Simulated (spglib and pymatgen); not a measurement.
```cif
data_F2Li4O4V2
_chemical_formula_sum 'Li4 V2 O4 F2'
_space_group_name_H-M_alt 'P-3m1'
_space_group_IT_number 164
_space_group_name_Hall '-P 3 2"'
_cell_length_a 2.97606
_cell_length_b 2.97606
_cell_length_c 14.51800
_cell_angle_alpha 90.000
_cell_angle_beta 90.000
_cell_angle_gamma 120.000
loop_
_atom_site_label
_atom_site_type_symbol
_atom_site_symmetry_multiplicity
_atom_site_Wyckoff_symbol
_atom_site_fract_x
_atom_site_fract_y
_atom_site_fract_z
_atom_site_occupancy
Li1 Li 2 d 0.66667 0.33333 0.33854 1
Li2 Li 1 a 0.00000 0.00000 0.00000 1
Li3 Li 1 b 0.00000 0.00000 0.50000 1
V1 V 2 d 0.33333 0.66667 0.16865 1
O1 O 2 d 0.66667 0.33333 0.09086 1
O2 O 2 c 0.00000 0.00000 0.24642 1
F1 F 2 d 0.33333 0.66667 0.41900 1
```

Describe the stacking of atomic layers parallel to (001) and the surface mesh of an ideal cut.

Surface mesh 2.976 Å × 2.976 Å, angle 120.0°, area 7.67 Å². The stacking repeats (up to a lateral shift) every 14.518 Å. Layers (atoms within 0.1 Å grouped), per mesh:

```tsv
layer	height (Å)	atoms	gap to next (Å)
1	0.00	O	1.13
2	1.13	V	1.13
3	2.26	O	1.32
4	3.58	Li	1.32
5	4.90	O	1.13
6	6.03	V	1.13
7	7.16	O	1.34
8	8.49	Li	1.17
9	9.66	F	1.18
10	10.84	Li	1.18
11	12.01	F	1.17
12	13.18	Li	1.34
```

The structure is the DFT-relaxed one (GGA, GGA+U or r2SCAN) of Materials Project entry mp-753128. Analysis: spglib and pymatgen, 0.01 Å.
